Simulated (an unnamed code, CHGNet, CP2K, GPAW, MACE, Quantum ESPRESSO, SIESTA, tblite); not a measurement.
# BaH9IO5 (P-1) (64 atoms) in other programs, against a plane-wave reference

Aim: run BaH9IO5 (P-1) (64 atoms) in several programs and set results side by side. A plane-wave run serves as the reference.

Program: Quantum ESPRESSO 7.5. Level of theory: Kohn-Sham DFT, PBE, SSSP efficiency 1.3.0 pseudopotentials, plane waves. Results are calculated unless marked as measured.

## 1. The starting structure

The cell holds 64 atoms: 4 Ba, 36 H, 4 I and 20 O. Cell: a = 12.562 Å, b = 8.061 Å, c = 8.118 Å, α = 90.5°, β = 106.9°, γ = 91.0°. It derives from BaH9IO5 (P-1), repeated 2×1×1. BaH9IO5, space group P-1, structure from the Crystallography Open Database, 2 x 1 x 1 conventional cells; every coordinate displaced by a Gaussian of 0.03 Å; bonds to H set to neutron lengths (C-H 1.089, N-H 1.015, O-H 0.983, B-H 1.19 Å) where the listed ones are shorter. Then every atom was moved at random, 0.02 Å r.m.s. a Cartesian component (hydrogen 0.6 of that).

## 2. The reference run

Input file pw.in:

```
&control
  calculation = 'scf'
  pseudo_dir = './pseudo'
  outdir = './tmp'
  disk_io = 'none'
  tprnfor = .true.
  tstress = .true.
/
&system
  ibrav = 0
  nat = 64
  ntyp = 4
  ecutwfc = 60
  ecutrho = 480
  nosym = .true.
  occupations = 'smearing'
  smearing = 'fd'
  degauss = 0.003675
/
&electrons
  conv_thr = 3.2e-07
  electron_maxstep = 100
  mixing_beta = 0.4
  mixing_mode = 'plain'
  diagonalization = 'david'
/
ATOMIC_SPECIES
Ba 137.327 Ba.upf
H 1.008 H.upf
I 126.904 I.upf
O 15.999 O.upf
CELL_PARAMETERS angstrom
12.56200 0.00000 0.00000
-0.13646 8.05984 0.00000
-2.35585 -0.10649 7.76792
ATOMIC_POSITIONS crystal
Ba 0.08661 0.03268 0.27550
Ba 0.41330 0.95953 0.71549
H 0.15713 0.17697 0.95698
H 0.34171 0.82965 0.04924
H 0.24392 0.28255 0.59383
H 0.25153 0.71555 0.41279
H 0.14116 0.83457 0.67404
H 0.35209 0.15995 0.33250
H 0.17902 0.17201 0.68176
H 0.31806 0.82732 0.30857
H 0.15444 0.83327 0.94185
H 0.34280 0.17130 0.05976
[... 48 atom lines left out ...]
O 0.57292 0.85556 0.56806
O 0.92039 0.15915 0.43132
O 0.59110 0.84603 0.99194
O 0.91117 0.17195 0.01314
K_POINTS gamma
```

Run with:

```
> OMP_NUM_THREADS=1 mpirun -np 2 pw.x -in pw.in > output.txt
```

What it wrote:

```text
Program PWSCF
     gamma-point specific algorithms are used
     Parallelization info
     sticks:   dense  smooth     PW     G-vecs:    dense   smooth      PW
     Min        6904    3452    859               471306   166613   20815
     Max        6905    3453    860               471307   166614   20818
     Sum       13809    6905   1719               942613   333227   41633
     bravais-lattice index     =            0
     lattice parameter (alat)  =      23.7387  a.u.
     unit-cell volume          =    5307.4579 (a.u.)^3
     number of atoms/cell      =           64
     number of atomic types    =            4
     number of electrons       =       224.00
     number of Kohn-Sham states=          134
     kinetic-energy cutoff     =      60.0000  Ry
[... lines left out ...]
     scf convergence threshold =      3.2E-07
[... lines left out ...]
     number of k points=     1  Fermi-Dirac smearing, width (Ry)=  0.0037
[... lines left out ...]
     total energy              =   -4136.66084729 Ry
[... lines left out ...]
     total energy              =   -4138.46860165 Ry
[... lines left out ...]
     total energy              =   -4138.47504894 Ry
[... lines left out ...]
     total energy              =   -4138.49567447 Ry
[... lines left out ...]
     total energy              =   -4138.49567452 Ry
[... lines left out ...]
   -18.4166 -18.3457 -18.2297 -18.0931 -18.0415 -17.9853 -17.9387 -17.8948
   -17.8216 -17.8115 -17.3868 -17.0756 -16.4502 -15.7426 -15.7355 -15.1828
[...]
5.6704   7.1625   7.1951   7.2687   7.3238   7.3830   7.4744   7.4944
     7.5250   7.6069   7.6788   8.1532   8.2609   8.3417   8.4643   8.5545
     8.6018   8.6967   8.7105   8.7463   8.9714   8.9967
     the Fermi energy is     4.1961 ev
!    total energy              =   -4138.49567453 Ry
     estimated scf accuracy    <       0.00000010 Ry
     smearing contrib. (-TS)   =      -0.00000000 Ry
     internal energy E=F+TS    =   -4138.49567453 Ry
     The total energy is F=E-TS. E is the sum of the following terms:
     one-electron contribution =    -632.05252406 Ry
     hartree contribution      =     414.34861105 Ry
     xc contribution           =    -423.82151327 Ry
     ewald contribution        =    -524.95165620 Ry
     one-center paw contrib.   =   -2972.01859206 Ry
     convergence has been achieved in  18 iterations
     Forces acting on atoms (cartesian axes, Ry/au):
     atom    1 type  1   force =     0.00290987    0.00461693    0.00978178
     atom    2 type  1   force =    -0.01061168    0.00573545    0.00725591
     atom    3 type  2   force =     0.03097426   -0.00131417    0.06165113
[...]
atom   63 type  4   force =     0.00047050   -0.09311818    0.00236582
     atom   64 type  4   force =     0.02371909   -0.07618029   -0.00955063
     Total force =     0.715093     Total SCF correction =     0.000301
     Computing stress (Cartesian axis) and pressure
          total   stress  (Ry/bohr**3)                   (kbar)     P=       25.84
   0.00009198   0.00000600   0.00004575           13.53        0.88        6.73
   0.00000600   0.00026729   0.00000588            0.88       39.32        0.87
   0.00004575   0.00000588   0.00016762            6.73        0.87       24.66
     Message from routine punch:
     Nothing written, as per user request (disk_io='none')
```

Elapsed: 2 min, on 2 MPI ranks of Arm Neoverse V2, shared host; peak memory 2.1 GiB; 3.9 min of CPU time.

Banners, paths, timers and routine set-up lines are dropped from the logs unmarked, and long logs keep their key lines alone; longer cuts are marked.

Numbers from this run:

```
r.m.s. force component                           : 1.327 eV/Å
longest force                                    : 5.605 eV/Å
pressure                                         : 2.584 GPa
gap (highest filled to lowest empty level) : 3.549 eV
```

## 3. What was run beside it

The programs:
- CHGNet: machine-learned potential, published weights.
- CP2K 2026.2: Gaussian basis with GTH pseudopotentials and a plane-wave density; labels give functional, basis (MOLOPT sets; SR short-range, UZH the newer set with its own potentials), grid cutoff/relative cutoff and solver (OT: orbital transformation; TRS4, TC2, SIGN: linear-scaling purification with its sparsity filter), or its built-in tight binding.
- GPAW 26.7.0: PAW with atomic orbitals (LCAO), plane waves or a real-space grid of spacing h.
- MACE: machine-learned potential, published weights.
- Quantum ESPRESSO 7.5: plane waves; labels (QE) give functional, pseudopotential set and cutoffs of waves/density.
- SIESTA 5.4.2: numerical atomic orbitals, whose automatically made sets are far from complete, with PseudoDojo norm-conserving potentials that we converted to its format (checked against plane waves on the same files for H, C, O, Si, Ge and Ca alone); labels give functional, basis size, energy shift and mesh cutoff.

All use the same cell and atoms; the electronic-structure runs use the same k-mesh, and an electronic temperature of 580 K (0.05 eV) where levels are smeared.

Differences are against the plane-wave reference, forces as r.m.s. over components; share is that over the reference's r.m.s. force, slope the least-squares factor from reference forces to these. Total energies of different programs have different zeros and aren't compared.

```csv
run,"Δ force, r.m.s. (meV/Å)",share (%),slope,Δ pressure (GPa),Δ gap (eV),cores,CPU time,memory (GiB)
reference,-,-,-,-,-,2,3.9 min,2.1
CHGNet 0.3.0 potential,66.0,4.97,1.004,-0.115,-,-,-,-
"CP2K PBE, DZVP-UZH, 210/50 Ry, OT DIIS (coarse)",192,14.5,1.083,1.34,-0.0579,-,-,-
"CP2K PBE, DZVP-UZH, 600/50 Ry, OT DIIS",174,13.1,1.081,1.16,-0.0502,-,-,-
"CP2K PBE, DZVP-UZH, 600/50 Ry, diagonalisation",174,13.1,1.081,1.16,-0.0503,-,-,-
"CP2K PBE, DZVP-UZH, 840/50 Ry, OT DIIS",172,13.0,1.082,1.16,-0.0502,-,-,-
"CP2K PBE, SZV-MOLOPT-SR, 600/50 Ry, OT DIIS (coarse)",1862,140,1.769,8.12,-0.144,-,-,-
"CP2K PBE, SZV-MOLOPT-SR, 600/50 Ry, TRS4 filter 1e-03, SCF 1e-04 (coarse)",1832,138,1.751,9.26,-,-,-,-
"CP2K PBE, SZV-MOLOPT-SR, 600/50 Ry, TRS4 filter 1e-06, SCF 1e-06 (coarse)",1861,140,1.769,8.13,-,-,-,-
"CP2K PBE, SZV-MOLOPT-SR, 600/50 Ry, TRS4 filter 1e-07, SCF 1e-07 (coarse)",1862,140,1.769,8.12,-,-,-,-
"CP2K PBE, TZVP-MOLOPT (SR for Ba, I), 600/50 Ry, OT DIIS",46.6,3.51,1.017,0.606,0.227,-,-,-
"CP2K revPBE, PBE potentials, DZVP-UZH, 600/50 Ry, OT DIIS",103,7.80,1.055,2.24,0.164,-,-,-
"GPAW PBE, LCAO dzp, h 0.18 Å",422,31.8,1.161,-,0.0392,-,-,-
"GPAW PBE, LCAO dzp, h 0.18 Å, other mixer settings",422,31.8,1.161,-,0.0389,-,-,-
"GPAW PBE, LCAO sz(dzp), h 0.18 Å (coarse)",2652,200,1.933,-,0.260,-,-,-
"GPAW PBE, LCAO szp(dzp), h 0.18 Å (coarse)",1494,113,1.513,-,0.202,-,-,-
"GPAW RPBE, LCAO dzp, h 0.18 Å",365,27.5,1.144,-,0.251,-,-,-
MACE MP-0b3 medium potential,60.6,4.57,1.025,0.123,-,-,-,-
MACE MPA-0 medium potential,69.0,5.20,1.032,0.110,-,-,-,-
"QE PBE, gbrv-1.5, 40/200 Ry",331,24.9,1.185,1.39,0.0017,2,76 s,1.0
"SIESTA PBE, DZP, shift 0.01 Ry, mesh 150 Ry (coarse)",234,17.7,1.069,-0.0889,0.159,-,-,-
"SIESTA PBE, DZP, shift 0.01 Ry, mesh 500 Ry",232,17.5,1.071,-0.0822,0.159,-,-,-
"SIESTA PBE, SZ, shift 0.01 Ry, mesh 500 Ry (coarse)",2841,214,1.979,6.39,-0.0579,-,-,-
"SIESTA PBE, SZ, shift 0.02 Ry, mesh 500 Ry (coarse)",2747,207,1.947,2.80,-0.153,-,-,-
"SIESTA PBE, SZP, shift 0.01 Ry, mesh 500 Ry (coarse)",1358,102,1.485,2.46,0.111,-,-,-
"SIESTA PBE, TZP, shift 0.01 Ry, mesh 500 Ry",227,17.1,1.067,-0.233,0.103,-,-,-
```

Rows marked coarse were listed beforehand as settings not expected to be converged; some can still land near the reference.

CPU time is summed over cores on a shared host, where runs went side by side, so it is rough. Memory under MPI is the largest rank's times the ranks.

Left out of the table, since they converged to an unphysical state: CP2K GFN1-xTB, OT DIIS (forces off by up to 16 eV/Å).

Left out of this page: tblite IPEA1-xTB (killed or ended with an error); tblite GFN1-xTB (killed or ended with an error).

Runs without a result: SIESTA PBE, SZ, shift 0.02 Ry, mesh 500 Ry, order-N, radius 5.5 Å, eta -1.52 eV (stopped at the start: stopping program Stopping Program from Node:    1); SIESTA PBE, SZ, shift 0.02 Ry, mesh 500 Ry, order-N, radius 3.5 Å, eta -1.52 eV (stopped at the start: stopping program Stopping Program from Node:    1).

Mean charges by element (e), by run and scheme:

```csv
run,scheme,Ba,H,I,O
"CP2K PBE, DZVP-UZH, 600/50 Ry, OT DIIS",Mulliken,+1.36,+0.25,-0.41,-0.63
"CP2K PBE, DZVP-UZH, 600/50 Ry, diagonalisation",Mulliken,+1.36,+0.25,-0.41,-0.63
"CP2K PBE, DZVP-UZH, 840/50 Ry, OT DIIS",Mulliken,+1.36,+0.25,-0.41,-0.63
"CP2K PBE, TZVP-MOLOPT (SR for Ba, I), 600/50 Ry, OT DIIS",Mulliken,+1.28,+0.23,-0.57,-0.55
"CP2K revPBE, PBE potentials, DZVP-UZH, 600/50 Ry, OT DIIS",Mulliken,+1.42,+0.25,-0.45,-0.65
"SIESTA PBE, DZP, shift 0.01 Ry, mesh 500 Ry",Hirshfeld,+0.49,+0.08,-0.20,-0.20
"SIESTA PBE, TZP, shift 0.01 Ry, mesh 500 Ry",Hirshfeld,+0.51,+0.08,-0.21,-0.21
```

Within one program, basis, potentials and functional, energies share a zero. Each run against its twin at the usual cutoff or grid and solver:

```csv
run,twin,Δ energy (meV/atom),"Δ force, r.m.s. (meV/Å)"
"CP2K PBE, DZVP-UZH, 210/50 Ry, OT DIIS","DZVP-UZH, 600/50 Ry, OT DIIS",-6.16,72.3
"CP2K PBE, DZVP-UZH, 600/50 Ry, diagonalisation","DZVP-UZH, 600/50 Ry, OT DIIS",0,0.057
"CP2K PBE, DZVP-UZH, 840/50 Ry, OT DIIS","DZVP-UZH, 600/50 Ry, OT DIIS",-0.0306,20.9
"CP2K PBE, SZV-MOLOPT-SR, 600/50 Ry, TRS4 filter 1e-03, SCF 1e-04","SZV-MOLOPT-SR, 600/50 Ry, OT DIIS",37.9,42.0
"CP2K PBE, SZV-MOLOPT-SR, 600/50 Ry, TRS4 filter 1e-06, SCF 1e-06","SZV-MOLOPT-SR, 600/50 Ry, OT DIIS",0.0258,3.17
"CP2K PBE, SZV-MOLOPT-SR, 600/50 Ry, TRS4 filter 1e-07, SCF 1e-07","SZV-MOLOPT-SR, 600/50 Ry, OT DIIS",-0.0079,0.65
"GPAW PBE, LCAO dzp, h 0.18 Å, other mixer settings","LCAO dzp, h 0.18 Å",0,0.594
"SIESTA PBE, DZP, shift 0.01 Ry, mesh 150 Ry","DZP, shift 0.01 Ry, mesh 500 Ry",2.08,25.3
```

## 4. Results

* reference r.m.s. force component: 1.33 eV/Å
* nearest in forces: CP2K PBE, TZVP-MOLOPT (SR for Ba, I), 600/50 Ry, OT DIIS, 3.5 %
* farthest in forces: SIESTA PBE, SZ, shift 0.01 Ry, mesh 500 Ry (coarse), 214 %

In words: PBE on plane waves or a grid with other potentials, cutoffs or grids, coarse settings apart, differs from the reference by 25 % (QE PBE, gbrv-1.5, 40/200 Ry) of the r.m.s. force; potentials, valence shells or grid differ, and the table alone doesn't part them. The PBE runs in local orbitals, coarse settings apart, differ by 3.5 % (CP2K PBE, TZVP-MOLOPT (SR for Ba, I), 600/50 Ry, OT DIIS) to 32 % (GPAW PBE, LCAO dzp, h 0.18 Å, other mixer settings); basis, grid and potentials can all enter. Machine-learned potentials differ by 4.6 % (MACE MP-0b3 medium potential) to 5.2 % (MACE MPA-0 medium potential); they were trained on other programs' data. Rows with another functional or a dispersion term differ by 7.8 % (CP2K revPBE, PBE potentials, DZVP-UZH, 600/50 Ry, OT DIIS) to 27 % (GPAW RPBE, LCAO dzp, h 0.18 Å), which mixes the change of model with differences of basis and potentials, some of them made for another functional. Runs with settings chosen to be coarse differ by 14 % (CP2K PBE, DZVP-UZH, 210/50 Ry, OT DIIS) to 214 % (SIESTA PBE, SZ, shift 0.01 Ry, mesh 500 Ry), their programs' other errors included. QE PBE, gbrv-1.5, 40/200 Ry stiffens the forces by a factor of 1.19 while following their directions (correlation 0.990). In SIESTA PBE, TZP, shift 0.01 Ry, mesh 500 Ry the difference has nearly one length on every H (0.41 eV/Å) and points along its bond, outwards: this method prefers longer bonds, and stiff bonds to hydrogen turn a small shift into a large force. At the same functional, gaps differ from the reference's 3.55 eV by between -0.15 and +0.26 eV. These are spacings on the run's k-points, which needn't hold the band edges. In pressure, CP2K PBE, SZV-MOLOPT-SR, 600/50 Ry, TRS4 filter 1e-03, SCF 1e-04 misses by +9.3 GPa, at the same functional. Charges hang on scheme and program or settings: among these rows the mean for Ba runs from +0.49 to +1.42 e. With TRS4, tightening the sparsity filter from 1e-03 to 1e-07, and the SCF threshold with it, takes the force difference from the cubic solver from 42 to 0.65 meV/Å. In the reference: filled and empty levels are parted by 3.55 eV on the run's k-points; the mesh holds the band edges only if they fold onto it, so the gap at this level can be narrower or closed. The reference's pressure holds the uncorrected Pulay stress of its 60 Ry basis, so small pressure differences, and their order, may be the reference's own error. Machine-learned potentials mimic data converged in k, so the reference's own k-point error enters their differences. The published positions, changed by the recipe (random displacements or longer bonds to H), lie far from the minimum at this level of theory. The reference's pressure of 2.6 GPa belongs to a cell and atoms that aren't relaxed at this level. The electronic-structure runs sample only Γ, in a cell whose shortest periodic width is 8 Å. Spin–orbit coupling is left out, which matters for the levels of the heavy elements.

[Also dropped from logs without a mark: logging warnings of Python, and SIESTA's first energy breakdown and zero terms.]

[Logs are printed without paths, hosts, clocks, repeated set-up lines and the standing remarks that a program may print on its own settings, such as how far it seeks lower states.]

[Hosts, paths, dates, database ids (printed as entryN), source tags and the programs' standing remarks are cut or masked in the printed files.]
